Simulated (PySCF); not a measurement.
Gas-phase reaction: 2 HCl + 3 GeH2F2 = GeH2Cl2 + 2 GeF3 + 6 H

Computed with PySCF and rigid-rotor harmonic-oscillator thermochemistry at 1 bar. † marks an energy on the PBE0/def2-TZVP geometry and frequencies; other levels use their own. CCSD(T) freezes the core. 6-31G* has spherical d functions here. Open shells (unrestricted): GeF3 (multiplicity 2), H (multiplicity 2); the rest are closed-shell singlets. B3LYP is the form with VWN-RPA correlation. Ge: all electrons, no relativistic terms. GeH2F2, GeF3: computed as isolated molecules; such fragments, hydroxides, amides, oligomers or adducts are transient or little studied in the gas. CCSD(T) isn't extrapolated to the basis-set limit.

CCSD(T)/def2-TZVPP† gives ΔH°(298 K) = 1479 kJ.

Question: What do B3LYP/6-31G*, HF/def2-TZVP†, B3LYP/def2-TZVP† give?

Answer: B3LYP/6-31G*: 1420 kJ; HF/def2-TZVP†: 1122 kJ; B3LYP/def2-TZVP†: 1460 kJ. For scale, ΔH°(298 K) is 1479 kJ at this level, 1445 kJ at ωB97M-V/def2-TZVP†, and runs from 1092 to 1584 kJ over the 20 levels computed.
